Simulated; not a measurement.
The work function (top / bottom face where they differ) in a series of structures.

Cell A: a slab of composition Al6N6, 12 atoms, hexagonal cell of 3.11 Å (8.4 Å²), symmetry P3m1, 12.7 Å thick under 16 Å of vacuum, in-plane vectors held at the given values, so it may be strained; planes from bottom to top: Al | N | Al | N | Al | N | Al | N | Al | N | AlN; a model cell; partly filled levels (a metallic host or states in the gap) with PBE; spin state with PBE: net moment 0.6 μB a cell, k-point mesh 11×11×1.
```xyz
12
Lattice="3.1120 0.0000 0.0000 -1.5560 2.6951 0.0000 0.0000 0.0000 29.0778" Properties=species:S:1:pos:R:3 pbc="T T T"
N     -0.0028     0.0127    20.7969
Al    -0.0028     1.8094    20.4561
N     -0.0028     1.8094    18.4679
Al    -0.0028     0.0127    17.9949
N     -0.0028     0.0127    16.0364
Al    -0.0028     1.8094    15.5434
N     -0.0028     1.8094    13.5869
Al    -0.0028     0.0127    13.0929
N     -0.0028     0.0127    11.1356
Al    -0.0028     1.8094    10.6392
N     -0.0028     1.8094     8.6610
Al    -0.0028     0.0127     8.1355
```

Cell B: a slab of composition Al6WS2N6, 15 atoms, hexagonal cell of 3.11 Å (8.4 Å²), symmetry P3m1, 18.4 Å thick under 17 Å of vacuum, in-plane vectors held at the given values, so it may be strained; planes from bottom to top: Al | N | Al | N | Al | N | Al | N | AlN × 2 | S | W | S; a model cell; partly filled levels (a metallic host or states in the gap) with PBE; spin state with PBE: run without spin, k-point mesh 11×11×1.
```xyz
15
Lattice="3.1120 0.0000 0.0000 -1.5560 2.6951 0.0000 0.0000 0.0000 35.1178" Properties=species:S:1:pos:R:3 pbc="T T T"
N      0.0000     0.0000    20.8665
Al     0.0000     1.7967    20.5414
N      0.0000     1.7967    18.5395
Al     0.0000     0.0000    18.1126
N      0.0000     0.0000    16.1386
Al     0.0000     1.7967    15.6659
N      0.0000     1.7967    13.6983
Al     0.0000     0.0000    13.2209
N      0.0000     0.0000    11.2534
Al     0.0000     1.7967    10.7729
N      0.0000     1.7967     8.7846
Al     0.0000     0.0000     8.2777
W      0.0000     0.0000    25.0760
S      1.5560     0.8984    26.6710
S      1.5560     0.8984    23.4905
```

Computed with an electronic-structure code (plane waves, PAW), the program's default PAW set, cutoff 420 eV, 500 eV for r2SCAN. The structures are at rest with PBE+D3(BJ), within the held lattices; other levels are single points on them. Neutral cells; Fermi-Dirac smearing of at most 0.05 eV in the solids, energies taken to zero width. The lattices are those relaxed with PBE+D3(BJ) or held as stated, so at other levels the solids can be strained, which adds to the spread. No structure search was made; lower ones may exist. Spin-orbit coupling is left out. The d electrons get no Hubbard U. No search over spin orders was made beyond those shown. Values are for these cell sizes. A dispersion term ran beside these levels; it doesn't touch the electrons. Vacuum level less Fermi level; the slabs are metallic.

Question: Give the work function (top / bottom face where they differ) (eV) at the level PBE, cell by cell.

Answer: 
```csv
system,PBE
A,6.05 / 4.20
B,5.51 / 4.14
```

With PBE the top face's value of A exceeds that of B by 0.54 eV.

Question: Does the picture change with the functional?

Answer: 
```
cell       r2SCAN
----  -----------
A     5.95 / 4.34
B     5.68 / 4.27
```

With r2SCAN the top face's value of A exceeds that of B by 0.27 eV.

The program is a quantum-chemistry and plane-wave code.
